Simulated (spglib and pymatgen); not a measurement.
Space group F-43m (No. 216); a = b = c = 8.354 Å, α = β = γ = 90.00°

```json
[
 {"atom": "Ba", "site": "4d", "symmetry": "-43m", "x": "0.7500", "y": "0.7500", "z": "0.7500"},
 {"atom": "Sr", "site": "4c", "symmetry": "-43m", "x": "0.2500", "y": "0.2500", "z": "0.2500"},
 {"atom": "Nb", "site": "4b", "symmetry": "-43m", "x": "0.5000", "y": "0.5000", "z": "0.5000"},
 {"atom": "In", "site": "4a", "symmetry": "-43m", "x": "0.0000", "y": "0.0000", "z": "0.0000"},
 {"atom": "O", "site": "24f", "symmetry": "2.mm", "x": "0.0000", "y": "0.0000", "z": "0.2592"}
]
```

**Question.** Which lines does a powder of this crystal give with Cu Kα1 radiation (λ = 1.54056 Å)?

**Answer.** Simulated powder pattern, Cu Kα1, λ = 1.54056 Å (kinematic, ideal powder, no thermal factors, no anomalous dispersion; the 30 strongest lines at most, above 1 %, up to 2θ = 90°):

```tsv
2θ (°)	d (Å)	I/Imax (%)	hkl
18.38	4.823	2.9	(111)
30.23	2.954	100	(220)
35.61	2.519	2.0	(311)
37.25	2.412	2.7	(222)
43.29	2.089	32	(400)
53.71	1.705	40	(422)
62.88	1.477	19	(440)
71.34	1.321	17	(620)
79.41	1.206	6.4	(444)
87.26	1.116	21	(642)
```

Coordinates from mp-1516590 of the Materials Project (computed, not measured). Analysis: spglib and pymatgen, 0.01 Å.
